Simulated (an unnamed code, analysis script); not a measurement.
Entries from a set of simulations; values are calculated unless marked as measured.

### CuSiO3: spin spirals and exchange

Symmetry: Pmma, No. 51, orthorhombic system. Conventional cell: a = 8.958 Å, b = 2.860 Å, c = 4.918 Å, α = 90.00°, β = 90.00°, γ = 90.00°. Si has 4 O at 1.64 to 1.67 Å nearest. Nearest to Cu lie 4 O at 1.93 Å. Nearest to O lie 1 Si at 1.64 Å and 2 Cu at 1.93 Å. Nearest to O lie 2 Si at 1.67 Å. Farther neighbours and most contacts between anions are not listed.

| Quantity | Value |
| --- | --- |
| method | PBEsol with U = 6 eV on Cu d (ortho-atomic projectors), PAW set soft_1 (files made for PBE); spin spirals by the generalised Bloch theorem, no spin–orbit coupling (and 2 further levels or steps) |
| program | unnamed code and analysis script 1 |
| settings of one run | cutoff 420 eV, 4×8×8 k-mesh, Fermi-Dirac occupations, smearing width 0.05 eV, cone angle 90 °, directions locked on, wavevectors 8, starting moments 0 0 0.68 -0.68 0 0 0 0 0 0 μB |
| cost | 10 runs, 1.7 h in all on 2 threads of Arm Neoverse V1, shared host (the runs of this entry) |
| notes | The program’s warnings: symmetry auto disabled. No spin model is given, since this treatment keeps to cells with one magnetic atom. States with other phases between the sublattices can lie lower than any point of this path. |
| lowest point of the path | q = (0, -0.5, 0), -7.19 meV a magnetic atom from q = 0 |
| highest point | 1.09 meV a magnetic atom |

The state at q = (0, -0.5, 0) lies 7.19 meV a magnetic atom below the antiferromagnetic start, so that start is not the lowest state. The moments change by at most 2 % from their size at q = 0, so they are well localised.

[Hosts, paths, dates, database ids (printed as entryN), source tags and the programs' standing remarks are cut or masked in the printed files.]
